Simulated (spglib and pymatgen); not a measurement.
## CsSmZnTe3 in Cmcm

```cif
data_Cs4Sm4Te12Zn4
_chemical_formula_sum 'Cs4 Sm4 Zn4 Te12'
_space_group_name_H-M_alt 'Cmcm'
_space_group_IT_number 63
_space_group_name_Hall '-C 2c 2'
_cell_length_a 4.49403
_cell_length_b 17.34545
_cell_length_c 11.92241
_cell_angle_alpha 90.000
_cell_angle_beta 90.000
_cell_angle_gamma 90.000
loop_
_atom_site_label
_atom_site_type_symbol
_atom_site_symmetry_multiplicity
_atom_site_Wyckoff_symbol
_atom_site_fract_x
_atom_site_fract_y
_atom_site_fract_z
_atom_site_occupancy
Cs1 Cs 4 c 0.00000 0.25294 0.25000 1
Sm1 Sm 4 a 0.00000 0.00000 0.00000 1
Zn1 Zn 4 c 0.00000 0.53514 0.25000 1
Te1 Te 8 f 0.00000 0.61984 0.06302 1
Te2 Te 4 c 0.00000 0.06062 0.75000 1
```

Q: Describe the stacking of atomic layers parallel to (001) and the surface mesh of an ideal cut.

A: Surface mesh 4.494 Å × 8.959 Å, angle 104.5°, area 38.98 Å². The stacking repeats (up to a lateral shift) every 11.922 Å. Layers (atoms within 0.1 Å grouped), per mesh:

| layer | height (Å) | atoms | gap to next (Å) |
|---|---|---|---|
| 1 | 0.00 | Cs Te Zn | 2.23 |
| 2 | 2.23 | Te | 0.75 |
| 3 | 2.98 | Sm | 0.75 |
| 4 | 3.73 | Te | 2.23 |
| 5 | 5.96 | Cs Te Zn | 2.23 |
| 6 | 8.19 | Te | 0.75 |
| 7 | 8.94 | Sm | 0.75 |
| 8 | 9.69 | Te | 2.23 |

Coordinates from mp-12343 of the Materials Project (computed, not measured). Worked out with spglib and pymatgen to 0.01 Å.
